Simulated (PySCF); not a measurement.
Gas-phase reaction: SnH₂F₂ + SnH₂ + 2 C₂H₆ → 2 SnH₃F + C₄H₁₀ (isobutane)

Computed with PySCF and rigid-rotor harmonic-oscillator thermochemistry at 1 bar. † marks an energy on the PBE0/def2-TZVP geometry and frequencies. MP2 freezes the core. All species are closed-shell singlets. B3LYP is the form with VWN-RPA correlation. Sn: scalar-relativistic def2 core potential, no spin-orbit coupling. SnH₂F₂, SnH₂, SnH₃F: computed as isolated molecules; such fragments, hydroxides, amides, oligomers or adducts are transient or little studied in the gas. MP2 isn't extrapolated to the basis-set limit.

MP2/def2-SVP† gives ΔH°(298 K) = -56 kJ.

Problem. What do r2SCAN/def2-TZVP†, LDA/def2-TZVP†, B3LYP/def2-TZVP† give?

Solution. r2SCAN/def2-TZVP†: -45 kJ; LDA/def2-TZVP†: -82 kJ; B3LYP/def2-TZVP†: -9 kJ. For scale, ΔH°(298 K) is -56 kJ at this level, -46 kJ at ωB97M-V/def2-TZVP†, and runs from -82 to 41 kJ over the 16 levels computed.
